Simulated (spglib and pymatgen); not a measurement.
ErWBrO4: triclinic, a = 6.9312 Å, b = 7.1873 Å, c = 10.7988 Å, α = 102.29°, β = 108.47°, γ = 95.16°.

Question: Give the spacings of the planes (233) and (212) and the angle between them.

Answer: d(233) = 1.346 Å, d(212) = 2.085 Å, angle between normals 19.1°; both lie in the zone [3 2 -4].

Question: Compute d for (301) and (1 1 -2) and their interplanar angle.

Answer: d(301) = 1.973 Å, d(1 1 -2) = 4.202 Å, angle between normals 71.0°; both lie in the zone [-1 7 3].

Question: Compute d for (1 -1 0) and (1 3 -2) and their interplanar angle.

Answer: d(1 -1 0) = 5.190 Å, d(1 3 -2) = 2.187 Å, angle between normals 113.1°; both lie in the zone [112].

Coordinates from mp-1192576 of the Materials Project (computed, not measured). Analysis: spglib and pymatgen, 0.01 Å.
